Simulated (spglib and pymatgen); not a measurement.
This cell was written in a non-standard basis with a shifted origin.

```yaml
crystal:
  lattice:
    - [0.82817, -2.86368, -6.13237]
    - [5.43998, -3.81765, 2.51742]
    - [1.97574, -5.31857, -2.30385]
  atoms:
    - { symbol: Cr, position: [0.23951, 0.93999, 0.43197] }
    - { symbol: F, position: [0.60372, 0.58364, 0.14467] }
    - { symbol: F, position: [0.31642, 0.29634, 0.07562] }
    - { symbol: F, position: [0.16260, 0.58364, 0.78832] }
    - { symbol: F, position: [0.31642, 0.93999, 0.07562] }
    - { symbol: F, position: [0.87530, 0.29634, 0.71927] }
    - { symbol: F, position: [0.16260, 0.93999, 0.78832] }
    - { symbol: Sr, position: [0.73951, 0.93999, 0.43197] }
```

### Question
Determine the space group and list the independent atoms.

### Answer
Trigonal, point group -3m, Pearson symbol hR8; the primitive cell holds 8 atoms. Sites, in one of the equivalent choices of origin:

Space group R-3m, hexagonal axes (No. 166); a = 7.107 Å, b = 7.107 Å, c = 6.819 Å, α = 90.00°, β = 90.00°, γ = 120.00°

```tsv
atom	site	symmetry	x	y	z
Sr	3b	-3m	0.0000	0.0000	0.5000
Cr	3a	-3m	0.0000	0.0000	0.0000
F	18h	.m	0.1188	0.2376	0.1607
```

Coordinates from mp-554332 of the Materials Project (computed, not measured). Worked out with spglib and pymatgen to 0.01 Å.
